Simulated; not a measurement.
Related cells compared by their step of the vacuum level across the slab (top less bottom).

Cell A: a slab of TaN (rock salt, Fm-3m) cut along (100), 21 atoms, square cell of 4.42 Å (19.5 Å²), symmetry P4mm within 0.02 Å, 11.1 Å thick under 15 Å of vacuum, in-plane vectors held at the crystal's; planes from bottom to top: Ta2N2 × 4 | Ta2N | N | H; N missing from the crystal's sites; added, foreign or displaced atoms, above the top plane: NH bound through N to 4 Ta at 2.47 Å; partly filled levels (a metallic host or states in the gap) with PBE; spin state with PBE: no moments, k-point mesh 7×7×1.
```
CELL_PARAMETERS angstrom
      4.41628     0.00000     0.00000
      0.00000     4.41628     0.00000
      0.00000     0.00000    25.85400
ATOMIC_POSITIONS crystal
  N  0.00000 0.50000 0.29614
  Ta 0.00000 0.00000 0.31195
  Ta 0.50000 0.50000 0.31195
  N  0.50000 0.00000 0.29860
  Ta 0.00000 0.50000 0.38534
  N  0.00000 0.00000 0.39279
  Ta 0.50000 0.00000 0.39234
  N  0.50000 0.50000 0.39279
  N  0.00000 0.50000 0.47070
  Ta 0.00000 0.00000 0.47802
  Ta 0.50000 0.50000 0.47802
  N  0.50000 0.00000 0.47926
  Ta 0.00000 0.50000 0.55732
  N  0.00000 0.00000 0.56307
  Ta 0.50000 0.00000 0.56909
  N  0.50000 0.50000 0.56307
  N  0.00000 0.50000 0.68626
  Ta 0.00000 0.00000 0.64378
  Ta 0.50000 0.50000 0.64378
  N  0.50000 0.00000 0.65481
  H  0.00000 0.50000 0.72640
```

Cell B: a slab of TaN (rock salt, Fm-3m) cut along (100), 11 atoms, square cell of 3.12 Å (9.8 Å²), symmetry P4mm within 0.02 Å, 11.0 Å thick under 15 Å of vacuum, in-plane vectors held at the crystal's; planes from bottom to top: TaN × 4 | Ta | N | H; added, foreign or displaced atoms, above the top plane: NH bound through N to 4 Ta at 2.39 Å; partly filled levels (a metallic host or states in the gap) with PBE; spin state with PBE: no moments, k-point mesh 10×10×1.
```
CELL_PARAMETERS angstrom
      3.12278     0.00000     0.00000
      0.00000     3.12278     0.00000
      0.00000     0.00000    25.85400
ATOMIC_POSITIONS crystal
  Ta 0.00000 0.00000 0.30936
  N  0.50000 0.50000 0.29470
  N  0.00000 0.00000 0.39202
  Ta 0.50000 0.50000 0.38451
  Ta 0.00000 0.00000 0.47892
  N  0.50000 0.50000 0.47158
  N  0.00000 0.00000 0.56318
  Ta 0.50000 0.50000 0.55820
  Ta 0.00000 0.00000 0.64343
  N  0.50000 0.50000 0.67848
  H  0.50000 0.50000 0.71867
```

All numbers come from an electronic-structure code, plane waves with PAW, its PAW set soft_1, cutoff 420 eV, 500 eV for r2SCAN. The structures are at rest with PBE, within the held lattices; other levels are single points on them. Neutral cells; Fermi-Dirac smearing of at most 0.05 eV in the solids, energies taken to zero width. The lattices are those relaxed with PBE, so at other levels the solids can be strained, which adds to the spread. Larger cells are relaxed from a start prepared with the learned potential CHGNet till forces fall under 0.03 eV/Å, which some starts already meet. Cells are local rest points, mostly with their start's symmetry. Spin-orbit coupling is left out. Values are for these cell sizes. A dispersion term ran beside these levels; it doesn't touch the electrons. The step measures the slab's dipole per area along the normal.

Give the step of the vacuum level across the slab (top less bottom) (eV) at the level r2SCAN, cell by cell.


| cell | r2SCAN |
|---|---|
| A | 0.07 |
| B | -0.65 |

With r2SCAN the value of A exceeds that of B by 0.72 eV.

And at the other levels?


| cell | PBE |
|---|---|
| A | -0.02 |
| B | -0.71 |

With PBE the value of A exceeds that of B by 0.69 eV.
